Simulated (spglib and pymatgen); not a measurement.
# Ce₂(TlSn)₃ in Pmmm

Space group Pmmm (No. 47); a = 4.7241 Å, b = 4.7694 Å, c = 9.7108 Å, α = β = γ = 90.00°

| atom | site | symmetry | x | y | z |
|---|---|---|---|---|---|
| Ce | 2q | mm2 | 0.0000 | 0.0000 | 0.2429 |
| Tl | 1d | mmm | 0.5000 | 0.0000 | 0.5000 |
| Tl | 1e | mmm | 0.0000 | 0.5000 | 0.0000 |
| Tl | 1g | mmm | 0.0000 | 0.5000 | 0.5000 |
| Sn | 2t | mm2 | 0.5000 | 0.5000 | 0.2483 |
| Sn | 1b | mmm | 0.5000 | 0.0000 | 0.0000 |

Problem. What layers does a cut along (100) meet, and what is the surface unit cell?

Solution. Surface mesh 4.769 Å × 9.711 Å, angle 90.0°, area 46.31 Å². The stacking repeats (up to a lateral shift) every 4.724 Å. Layers (atoms within 0.1 Å grouped), per mesh:

| layer | height (Å) | atoms | gap to next (Å) |
|---|---|---|---|
| 1 | 0.00 | Sn3 Tl | 2.36 |
| 2 | 2.36 | Ce2 Tl2 | 2.36 |

Coordinates from mp-1226905 of the Materials Project (computed, not measured). By spglib and pymatgen, symprec 0.01 Å.
